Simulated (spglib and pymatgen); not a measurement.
## BaNaH3Pd: a form to analyse

```
BaNaH3Pd
1.0
    6.08966     0.00000     0.00000
   -3.04483     5.27380     0.00000
    0.00000     0.00000     6.20974
Na Ba H Pd
2 2 6 2
Direct
  0.00000   0.00000   0.50000
  0.00000   0.00000   0.00000
  0.33333   0.66667   0.75000
  0.66667   0.33333   0.25000
  0.33610   0.16805   0.75000
  0.66390   0.83195   0.25000
  0.16805   0.33610   0.25000
  0.83195   0.66390   0.75000
  0.83195   0.16805   0.75000
  0.16805   0.83195   0.25000
  0.66667   0.33333   0.75000
  0.33333   0.66667   0.25000
```

Question: Compute the reciprocal basis b1, b2, b3 (a_i·b_j = 2π δ_ij).

Answer: rows in 1/Å:
```
1.0318  0.5957  0.0000
0.0000  1.1914  0.0000
0.0000  0.0000  1.0118
```

Zone volume 1.244 Å⁻³.

Question: How many irreducible k-points remain of a Γ-centred 8×8×7 mesh, with time reversal?

Answer: 40 of 448.

Structure: Materials Project mp-862693, relaxed with DFT. Analysis: spglib and pymatgen, 0.01 Å.
